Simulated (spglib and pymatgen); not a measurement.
Total pair distribution g(r) of the ideal crystal, all pairs weighted alike, broadened by a Gaussian of σ = 0.08 Å:

```
r (Å) | g(r)
      1.4 |  0.00
      1.5 |  0.05
      1.6 | ##### 0.56
      1.7 | ############## 1.50
      1.8 | ################# 1.84
      1.9 | ################# 1.89
      2.0 | ######## 0.84
      2.1 | # 0.10
      2.2 |  0.00
      2.3 |  0.01
      2.4 | ### 0.33
      2.5 | ################## 1.98
      2.6 | ############################## 3.31
      2.7 | ################## 1.96
      2.8 | ########### 1.21
      2.9 | ########## 1.14
      3.0 | ###### 0.70
      3.1 | ## 0.27
      3.2 | #### 0.44
      3.3 | ######### 1.01
      3.4 | ########## 1.10
      3.5 | ########## 1.08
      3.6 | ######### 1.04
      3.7 | ######## 0.89
      3.8 | ####### 0.73
      3.9 | ##### 0.60
      4.0 | ##### 0.54
      4.1 | ##### 0.53
      4.2 | ######## 0.84
      4.3 | ########## 1.05
      4.4 | ########### 1.24
      4.5 | ############# 1.42
      4.6 | ########### 1.23
      4.7 | ########## 1.15
      4.8 | ########### 1.23
      4.9 | ############ 1.37
      5.0 | ########## 1.09
      5.1 | ######## 0.86
      5.2 | ########## 1.13
      5.3 | ############# 1.38
      5.4 | ########## 1.09
      5.5 | ########## 1.07
      5.6 | ########### 1.20
      5.7 | ######## 0.89
      5.8 | ##### 0.57
      5.9 | ####### 0.72
      6.0 | ####### 0.74
```

**Question.** Which structure gives this pair distribution?
A. LaF3, P-3c1 (No. 165), a = b = 7.1672 Å, c = 7.3318 Å, α = β = 90.00°, γ = 120.00°
B. Mn3Ge, P6₃/mmc (No. 194), a = b = 5.1778 Å, c = 4.1784 Å, α = β = 90.00°, γ = 120.00°
C. MnF4, I4₁/a, origin choice 1 (No. 88), a = b = 12.5932 Å, c = 5.9329 Å, α = β = γ = 90.00°
D. MnO, Fm-3m (No. 225), a = b = c = 4.4478 Å, α = β = γ = 90.00°

**Answer.** C, MnF4, I4₁/a, origin choice 1 (No. 88), a = b = 12.5932 Å, c = 5.9329 Å, α = β = γ = 90.00°

Other candidates: LaF3, DFT-relaxed, Materials Project mp-905; MnO, DFT-relaxed, Materials Project mp-19006; Mn3Ge, DFT-relaxed, Materials Project mp-1078873.

Coordinates from mp-541103 of the Materials Project (computed, not measured). Analysis: spglib and pymatgen, 0.01 Å.
